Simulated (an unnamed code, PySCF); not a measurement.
Spin states of I3Nb (SMILES [I][Nb]([I])[I]), each relaxed with B3LYP-D3(BJ)/def2-TZVP.
State 1 (charge 0, multiplicity 3):
```xyz
4

Nb     0.05329    -0.00695     0.02830
I     -2.12650    -1.46618    -0.34895
I     -0.11365     2.35007    -1.17034
I      2.12888    -0.80998     1.43485
```
State 2 (charge 0, multiplicity 1):
```xyz
4

Nb    -0.01411     0.01652    -0.01415
I     -2.08313    -1.55017    -0.28849
I     -0.00796     2.37518    -1.13098
I      2.04721    -0.77456     1.37747
```

Singlets are restricted, other states unrestricted; no spin–orbit coupling, no relativity up to Kr; see below for the cores. The largest T1 diagnostic is 0.023.

Run with the unnamed code (Gaussian basis) for Hartree–Fock, density functionals and correlated methods; PySCF for the dispersion terms. Each number belongs to the level named beside it. In def2 rows elements past Kr take small-core potentials, without spin–orbit coupling.

| level | energy of the multiplicity-1 state less that of the multiplicity-3 state (eV) |
|---|---|
| PBE-D4/def2-TZVPP | 0.576 |
| r2SCAN/def2-TZVPP | … |
| B3LYP-D4/def2-TZVPP | … |
| PBE0-D3(BJ)/def2-TZVPP | 0.705 |
| PBE0-D4/def2-TZVPP | 0.704 |
| BHLYP/def2-TZVPP | 0.656 |
| BHLYP-D3(BJ)/def2-TZVPP | 0.649 |
| BHLYP-D4/def2-TZVPP | 0.648 |
| CAM-B3LYP/def2-TZVPP | 0.570 |

**Question.** What belongs in the gaps?

**Answer.** 
- r2SCAN/def2-TZVPP, energy of the multiplicity-1 state less that of the multiplicity-3 state (eV): 0.750
- B3LYP-D4/def2-TZVPP, energy of the multiplicity-1 state less that of the multiplicity-3 state (eV): 0.518

The unnamed code is a first-principles code.
